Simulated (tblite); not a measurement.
C2H3O2, charge +1, singlet, at a GFN2-xTB geometry; IPEA1-xTB (tblite).

Here is a job for tblite.
```
$ tblite run mol.xyz --method ipea1 --charge 1 --spin 0 --json tblite.json --no-restart

# file mol.xyz
7

C     -0.04396386     0.69544035     0.00935354
C     -0.06464198    -0.82995851    -0.02787455
O      0.95492356     1.40616129     0.09362745
H     -1.02152515     1.20407087    -0.04387263
O     -1.09460501    -1.41727701    -0.09392788
H      0.92972043    -1.30803517     0.01232143
H      1.86089146     0.99999905     0.14508080
```

Q: What does tblite print? Leave out banner, timings and long lists.

A: 
```
xTB calculator
 | screened Coulomb repulsion
 | Coulomb electrostatics
 |  * isotropic Klopman-Ohno-Mataga-Nishimoto electrostatics
 |  * onsite third-order electrostatics
 | DFT-D3(BJ) dispersion correction

halogen bonding energy    0.0000000000000E+00 Eh
repulsion energy          1.7479908069968E-01 Eh
dispersion energy        -1.4733657567207E-03 Eh
number of electrons       2.2000000000000E+01 e
integral cutoff           4.0000000000000E+01 bohr

------------------------------------------------------------
  cycle        total energy    energy error   density error
------------------------------------------------------------
      1     -15.23588884119  -1.5409215E+01   4.2238027E-01
      2     -15.29288317463  -5.6994333E-02   2.9915903E-01
      3     -15.34008110275  -4.7197928E-02   1.7806160E-01
      4     -15.39540116458  -5.5320062E-02   2.7576038E-02
      5     -15.39700265268  -1.6014881E-03   1.3673006E-02
      6     -15.39774918835  -7.4653567E-04   1.6790537E-03
      7     -15.39775058703  -1.3986819E-06   1.2857826E-03
      8     -15.39775531544  -4.7284143E-06   1.3499116E-04
      9     -15.39775531419   1.2492656E-09   1.2213134E-04
     10     -15.39775535788  -4.3689294E-08   9.7928107E-06
------------------------------------------------------------

electronic energy        -1.5571081072825E+01 Eh
total energy             -1.5397755357882E+01 Eh

Post processing:
 | Mayer-Wiberg bond orders

[Info] JSON dump of results written to 'tblite.json'
```
